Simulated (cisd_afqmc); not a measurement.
Input (AFQMC/CISD/cc-pV(D+d)Z; cisd_afqmc is a phaseless AFQMC code with CISD trial states that reads the integrals written by the unnamed code): A basis named .json is the Basis Set Exchange file of that set.

Input for the unnamed code:
```python
import cisd_afqmc

open("ham.yaml", "w").write("""\
crystal:
  periodic: [false, false, false]
  atoms:
    - {symbol: Al, position_ang: [-0.00000000, -0.00000000, -0.68151076]}
    - {symbol: F, position_ang: [0.00000000, 0.00000000, 0.98440443]}
basis:
  gaussian:
    orbitals: cc-pV_D+d_Z.json
magnetization: {spin_polarized: true, initial_magnetization: 2}
correlation: {method: ccsd, electrons: outside_noble_gas, hamiltonian_folder: ham}
""")
rep = cisd_afqmc.dft("ham.yaml")
e_ccsd = rep["correlation"]["coupled_cluster"]["energy"]["hartree"]
out = cisd_afqmc.run("ham", e_ccsd, trial="CISD", walkers=200, populations=8, threads=8, dt=0.005, steps=40, early=24, settle=10, least=32,
    cut=5e-5, rank_cut=2e-4, target=0.0004, seconds=1500, seed=1, memory=17280, gpu=False)
```

Output:

```
orbitals 31, occupied [6, 4], factors 145 of 378, rank of the doubles 126 of 258
E(HF) = -341.337953
E(CCSD) on the cut factors = -341.554881, shift to the whole factors 0.000012
Energy of the trial state on the determinant = -341.554861
  tau behind 7.2 of longer steps, mean of the populations' last blocks
   2.0  -341.55935
   4.0  -341.55901
   6.0  -341.55882
   8.0  -341.55958
blocks 265 (0 outliers left out), error by blocks joined: 1: 0.00013, 2: 0.00015, 4: 0.00016, 8: 0.00016, 16: 0.00018
E(AFQMC/CISD) = -341.55905 +/- 0.00018
```

This triplet is an excited state, 3.3 eV above the singlet at CCSD(T)/cc-pV(5+d)Z (unnamed code).
